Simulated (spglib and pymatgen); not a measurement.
Tm$_{2}$B$_{6}$Rh: a form to analyse

Space group Pbam (No. 55); a = 9.087 Å, b = 11.409 Å, c = 3.605 Å, α = 90.00°, β = 90.00°, γ = 90.00°

```json
[
 {"atom": "Tm", "site": "4h", "symmetry": "..m", "x": "0.3222", "y": "0.4137", "z": "0.5000"},
 {"atom": "Tm", "site": "4h", "symmetry": "..m", "x": "0.4444", "y": "0.1263", "z": "0.5000"},
 {"atom": "B", "site": "4g", "symmetry": "..m", "x": "0.1098", "y": "0.4700", "z": "0.0000"},
 {"atom": "B", "site": "4g", "symmetry": "..m", "x": "0.1333", "y": "0.3161", "z": "0.0000"},
 {"atom": "B", "site": "4g", "symmetry": "..m", "x": "0.0533", "y": "0.0656", "z": "0.0000"},
 {"atom": "B", "site": "4g", "symmetry": "..m", "x": "0.4823", "y": "0.2874", "z": "0.0000"},
 {"atom": "B", "site": "4g", "symmetry": "..m", "x": "0.2495", "y": "0.0794", "z": "0.0000"},
 {"atom": "B", "site": "4g", "symmetry": "..m", "x": "0.2945", "y": "0.2359", "z": "0.0000"},
 {"atom": "Rh", "site": "4h", "symmetry": "..m", "x": "0.1397", "y": "0.1791", "z": "0.5000"}
]
```

### Question
List the spots of the zero-order Laue zone for the beam along [112].

### Answer
one of each Friedel pair, out to 0.80 1/Å (kinematic intensities, thin crystal, no double diffraction; above 0.5 % of the strongest):

```tsv
hkl	g (1/Å)	d (Å)	I (%)
1 -1 0	0.141	7.108	0.6
2 -2 0	0.281	3.554	1.4
1 -3 1	0.398	2.514	1.4
3 -3 0	0.422	2.369	27
3 -1 -1	0.440	2.273	100
2 -4 1	0.498	2.007	4.8
4 -2 -1	0.549	1.821	5.4
3 -5 1	0.615	1.627	2.0
2 2 -2	0.622	1.608	0.5
3 1 -2	0.652	1.535	24
0 4 -2	0.656	1.524	34
5 -5 0	0.703	1.422	9.0
4 0 -2	0.708	1.412	6.9
1 -5 2	0.715	1.398	3.9
5 -1 -2	0.786	1.272	7.8
2 -6 2	0.795	1.257	4.7
```

The structure is the DFT-relaxed one (GGA, GGA+U or r2SCAN) of Materials Project entry mp-1208020. By spglib and pymatgen, symprec 0.01 Å.
